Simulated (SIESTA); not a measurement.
# Cost against accuracy: kgrid.MonkhorstPack for Se₂O₅ (P1, 28 atoms in the cell)

Cell: a = 4.5822 Å, b = 6.9738 Å, c = 13.7229 Å, α = 90.00°, β = 92.28°, γ = 90.00°.

Level of theory: GGA PBEsol, numerical atomic orbitals DZP, PseudoDojo PBEsol standard norm-conserving potentials (rewritten from UPF to PSML) (SIESTA).

Base settings: XC.functional = GGA; XC.authors = PBEsol; potentials = PseudoDojo PBEsol standard; PAO.BasisSize = DZP; PAO.EnergyShift = 0.01 Ry; MeshCutoff = 300 Ry; kgrid.MonkhorstPack = 3 2 1 shifted by 0.5 0.5 0.5; OccupationFunction = FD; ElectronicTemperature = 10 K; MaxSCFIterations = 150.

Misses are taken against the tightest run, 18 12 6 shifted by 0.5 0.5 0.5, which need not be fully converged itself. The energy is the free energy per atom.

Core times come from one kind of shared machine and are given to one figure; runs under 30 s give none.

The starting cell comes from a database of computed structures (which also holds hypothetical and non-ambient phases and stackings), without a prior relaxation at this level. Its atoms were displaced at random from the sites of space group no. 14. Values carry the incompleteness of an atom-centred basis. In the base run, with a pressure of about 14 GPa the cell is away from its equilibrium volume at this level. In the base run, forces exceed 1 eV/Å.

The runs (kgrid.MonkhorstPack): 1 1 1 shifted by 0.5 0.5 0.5 | 2 1 1 shifted by 0.5 0.5 0.5 | 2 2 1 shifted by 0.5 0.5 0.5 | 3 2 1 shifted by 0.5 0.5 0.5 | 4 3 2 shifted by 0.5 0.5 0.5 | 5 4 2 shifted by 0.5 0.5 0.5 | 6 4 2 shifted by 0.5 0.5 0.5 | 7 5 3 shifted by 0.5 0.5 0.5 | 8 6 3 shifted by 0.5 0.5 0.5 | 10 7 4 shifted by 0.5 0.5 0.5 | 11 8 4 shifted by 0.5 0.5 0.5 | 14 10 5 shifted by 0.5 0.5 0.5 | 18 12 6 shifted by 0.5 0.5 0.5.

Q: Which is the coarsest setting among those run that, with all tighter ones, holds the energy within 2 meV/atom of the reference, and what does it save?

A: 4 3 2 shifted by 0.5 0.5 0.5, off by 0.08 meV/atom; it needs about 0.03 of the reference's time.

Q: What does the step from 3 2 1 shifted by 0.5 0.5 0.5 to 7 5 3 shifted by 0.5 0.5 0.5 buy?

A: It takes the miss in the energy from 5.0 to 0.00 meV/atom, for roughly 2 times the time.

| kgrid.MonkhorstPack | energy less reference (meV/atom) | pressure less reference (GPa) | largest difference in the force on any atom (eV/Å) | core time / reference (rough) |
|---|---|---|---|---|
| 1 1 1 shifted by 0.5 0.5 0.5 | 203.17 | 2.99 | 2.839 | 0.03 |
| 2 1 1 shifted by 0.5 0.5 0.5 | 54.77 | 0.67 | 1.283 | 0.02 |
| 2 2 1 shifted by 0.5 0.5 0.5 | -9.47 | -0.18 | 0.181 | 0.02 |
| 3 2 1 shifted by 0.5 0.5 0.5 | -5.00 | -0.10 | 0.108 | 0.03 |
| 4 3 2 shifted by 0.5 0.5 0.5 | 0.08 | 0.00 | 0.016 | 0.03 |
| 5 4 2 shifted by 0.5 0.5 0.5 | -0.04 | 0.00 | 0.003 | 0.05 |
| 6 4 2 shifted by 0.5 0.5 0.5 | -0.04 | 0.00 | 0.003 | 0.05 |
| 7 5 3 shifted by 0.5 0.5 0.5 | 0.00 | 0.00 | 0.000 | 0.09 |
| 8 6 3 shifted by 0.5 0.5 0.5 | 0.00 | 0.00 | 0.000 | 0.1 |
| 10 7 4 shifted by 0.5 0.5 0.5 | 0.00 | 0.00 | 0.000 | 0.1 |
| 11 8 4 shifted by 0.5 0.5 0.5 | 0.00 | 0.00 | 0.000 | 0.3 |
| 14 10 5 shifted by 0.5 0.5 0.5 | 0.00 | 0.00 | 0.000 | 0.5 |
| 18 12 6 shifted by 0.5 0.5 0.5 | 0.00 | 0.00 | 0.000 | 1 |
